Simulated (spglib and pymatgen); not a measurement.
Film: SmTl3, Pm-3m (No. 221), a = b = c = 4.7624 Å, α = β = γ = 90.00°.

Substrate: Al2O3, R-3c, hexagonal axes (No. 167), a = b = 4.8050 Å, c = 13.1162 Å, α = β = 90.00°, γ = 120.00°; face (110).

Task: Find a small coincidence cell for low-index faces of SmTl3 on Al2O3 (110), and its misfit.

Result: Several could match; the one computed here: lattice matching after Zur and McGill, cells up to 250 Å², about 3 % in length and 1 % in angle, strain as put on the film; geometry alone, chemistry at the interface ignored.

```json
[
 {"film face": "(001)", "film meshes": "none", "substrate meshes": "–", "area (Å²)": "–", "side 1 (Å)": "–", "side 2 (Å)": "–", "angle (°)": "–", "strain 1 (%)": "–", "strain 2 (%)": "–"},
 {"film face": "(110)", "film meshes": "7", "substrate meshes": "6", "area (Å²)": "218.3", "side 1 (Å)": "14.13", "side 2 (Å)": "15.53", "angle (°)": "84.2", "strain 1 (%)": "-1.1", "strain 2 (%)": "-1.7"},
 {"film face": "(111)", "film meshes": "none", "substrate meshes": "–", "area (Å²)": "–", "side 1 (Å)": "–", "side 2 (Å)": "–", "angle (°)": "–", "strain 1 (%)": "–", "strain 2 (%)": "–"},
 {"film face": "(211)", "film meshes": "2", "substrate meshes": "3", "area (Å²)": "109.2", "side 1 (Å)": "8.32", "side 2 (Å)": "13.12", "angle (°)": "90.0", "strain 1 (%)": "+0.9", "strain 2 (%)": "-2.6"}
]
```

Al2O3: Coordinates from mp-1143 of the Materials Project (computed, not measured).

Coordinates from mp-11569 of the Materials Project (computed, not measured). (spglib and pymatgen; tolerance 0.01 Å.)
